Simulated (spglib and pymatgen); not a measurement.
```cif
data_Cl40Mo8
_chemical_formula_sum 'Mo8 Cl40'
_space_group_name_H-M_alt 'Pnma'
_space_group_IT_number 62
_space_group_name_Hall '-P 2ac 2n'
_cell_length_a 11.68798
_cell_length_b 17.85744
_cell_length_c 6.15533
_cell_angle_alpha 90.000
_cell_angle_beta 90.000
_cell_angle_gamma 90.000
loop_
_atom_site_label
_atom_site_type_symbol
_atom_site_symmetry_multiplicity
_atom_site_Wyckoff_symbol
_atom_site_fract_x
_atom_site_fract_y
_atom_site_fract_z
_atom_site_occupancy
Mo1 Mo 8 d 0.37598 0.14263 0.41063 1
Cl1 Cl 8 d 0.25914 0.15574 0.12041 1
Cl2 Cl 8 d 0.23762 0.55774 0.07639 1
Cl3 Cl 8 d 0.00619 0.65628 0.19977 1
Cl4 Cl 8 d 0.48967 0.05733 0.24649 1
Cl5 Cl 4 c 0.23715 0.75000 0.07419 1
Cl6 Cl 4 c 0.48829 0.25000 0.24579 1
```

### Question
How many optical modes are there at Γ, of which symmetry, and which show in IR and Raman spectra?

### Answer
Point group mmm, 48 atoms in the primitive cell, 144 modes. Γ = 19Ag + 17B1g + 19B2g + 17B3g + 17Au + 19B1u + 17B2u + 19B3u. Acoustic: B1u + B2u + B3u. IR active: 18B1u + 16B2u + 18B3u. Raman active: 19Ag + 17B1g + 19B2g + 17B3g. Silent: 17Au. (Labels as in phonopy's character tables, standard setting.)

The structure is the DFT-relaxed one (GGA, GGA+U or r2SCAN) of Materials Project entry mp-569855. By spglib and pymatgen, symprec 0.01 Å.
